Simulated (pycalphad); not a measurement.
**Phase fractions of Mg-10.06Al-1.741Cu (wt.%)**

CALPHAD calculation (pycalphad, COST 507 light-alloy database (1999)), 1 atm. The data set is of 1999 and partly superseded. Phase fractions are per mole of atoms. Kinetics are ignored, which matters at the lower temperatures.

```tsv
T (K)	liquid	hcp	QPHASE	TAU	ALMG_GAMMA
875	1.000	-	-	-	-
850	0.709	0.291	-	-	-
825	0.459	0.541	-	-	-
800	0.318	0.682	-	-	-
775	0.228	0.772	-	-	-
750	0.168	0.832	-	-	-
725	(withheld)	0.964	0.036	-	-
700	-	0.964	0.036	-	-
675	-	0.964	0.036	-	-
650	-	0.964	0.036	-	-
625	-	0.952	0.023	0.026	-
600	-	0.932	-	0.068	-
575	-	0.920	-	0.071	0.008
550	-	(withheld)	-	0.070	(withheld)
525	-	0.878	-	0.070	0.052
500	-	0.862	-	0.069	0.069
475	-	0.847	-	0.069	0.084
450	-	0.835	-	0.068	0.097
425	-	0.825	-	0.068	0.107
400	-	0.817	-	0.067	0.116
375	-	0.810	-	0.067	0.123
350	-	0.804	-	0.067	0.129
```

**Question.** Complete the blanks.

**Answer.** 
- 725, liquid: trace
- 550, hcp: 0.898
- 550, ALMG_GAMMA: 0.032

Database names, with the compositions (at.%) that they take in these runs: QPHASE: Al 44 Mg 37 Cu 19; TAU: Al 48-50 Mg 40-42 Cu 10; ALMG_GAMMA: Mg 59 Al 41.
